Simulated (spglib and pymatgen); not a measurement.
A powder of Sc(SiNi)₂ is tetragonal.

Simulated powder pattern, Cu Kα1, λ = 1.54056 Å (kinematic, ideal powder, no thermal factors, no anomalous dispersion; the 18 strongest lines at most, above 1 %, up to 2θ = 90°):

```json
[
 {"2θ (°)": "18.68", "I/Imax (%)": "35"},
 {"2θ (°)": "36.92", "I/Imax (%)": "24"},
 {"2θ (°)": "37.89", "I/Imax (%)": "12"},
 {"2θ (°)": "38.43", "I/Imax (%)": "100"},
 {"2θ (°)": "47.76", "I/Imax (%)": "44"},
 {"2θ (°)": "51.30", "I/Imax (%)": "27"},
 {"2θ (°)": "51.72", "I/Imax (%)": "9.3"},
 {"2θ (°)": "53.94", "I/Imax (%)": "8.6"},
 {"2θ (°)": "61.86", "I/Imax (%)": "9.7"},
 {"2θ (°)": "62.52", "I/Imax (%)": "9.2"},
 {"2θ (°)": "68.79", "I/Imax (%)": "14"},
 {"2θ (°)": "69.85", "I/Imax (%)": "13"},
 {"2θ (°)": "73.04", "I/Imax (%)": "3.1"},
 {"2θ (°)": "74.88", "I/Imax (%)": "6.2"},
 {"2θ (°)": "78.59", "I/Imax (%)": "3.0"},
 {"2θ (°)": "80.98", "I/Imax (%)": "4.2"},
 {"2θ (°)": "82.32", "I/Imax (%)": "3.7"},
 {"2θ (°)": "82.66", "I/Imax (%)": "18"}
]
```

Task: Assign Miller indices and find the cell.

Result: Centring I, a = b = 3.8054 Å, c = 9.4903 Å, α = β = γ = 90.00°. Lines: 18.68° (002), 36.92° (103), 37.89° (004), 38.43° (112), 47.76° (200), 51.30° (114), 51.72° (202), 53.94° (105), 61.86° (213), 62.52° (204), 68.79° (116), 69.85° (220), 73.04° (222), 74.88° (215), 78.59° (206), 80.98° (008), 82.32° (224), 82.66° (312). The structure behind the pattern has space group I4/mmm (No. 139); the lines alone need not fix it.

The structure is the DFT-relaxed one (GGA, GGA+U or r2SCAN) of Materials Project entry mp-3587. By spglib and pymatgen, symprec 0.01 Å.
